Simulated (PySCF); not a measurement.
Gas-phase reaction: 4 SiH + 2 C₃H₈ ⇌ 3 (CH₃)₂Si + SiH₂

Computed with PySCF and rigid-rotor harmonic-oscillator thermochemistry at 1 bar. † marks an energy on the PBE0/def2-TZVP geometry and frequencies; other levels use their own. MP2 and CCSD(T) freeze the core. 6-31G* has spherical d functions here. Open shells (unrestricted): SiH (multiplicity 2, electronic degeneracy 4); the rest are closed-shell singlets. Spin-orbit splitting is ignored; it lowers the true energy and changes the entropy of SiH. B3LYP is the form with VWN-RPA correlation. No R ln 2 is added for the mirror-image form of (CH₃)₂Si. (CH₃)₂Si: computed as isolated molecules; such fragments, hydroxides, amides, oligomers or adducts are transient or little studied in the gas. MP2 isn't extrapolated to the basis-set limit; its ΔH°(298 K) is -475.2 kJ in def2-SVP and -573.6 kJ in def2-TZVPP. CCSD(T) isn't extrapolated to the basis-set limit; its ΔH°(298 K) is -451.7 kJ in def2-SVP and -539.8 kJ in def2-TZVPP. The harmonic model lacks anharmonicity and excited electronic states, which grow with temperature; levels with a mode under 35 cm⁻¹ are left out. Internal rotation in C₃H₈, (CH₃)₂Si is treated as a harmonic vibration of one conformer, which makes the entropy rough. Warning, large T1 diagnostic: SiH (CCSD(T)/def2-TZVPP†).

```csv
level,"ΔE electronic, kJ","ΔH°(298 K), kJ","ΔS°(298 K), J/K","ΔG°(2000 K), kJ"
B3LYP/def2-TZVP†,-520,-525,-232,-120
CCSD(T)/def2-TZVPP†,-535,-540,-232,-135
HF/6-31G*,-297,-299,-214,76
MP2/def2-SVP†,-471,-475,-232,-71
PBE/def2-TZVP†,-557,-562,-232,-157
PBE0/def2-SVP†,-508,-512,-232,-108
PBE0/def2-TZVP,-538,-543,-232,-138
r2SCAN/def2-TZVP†,-556,-561,-232,-156
LDA/def2-TZVP†,-661,-666,-232,-261
```
ΔH° is lowest at LDA/def2-TZVP† and highest at HF/6-31G*. No reference value is set beside these.
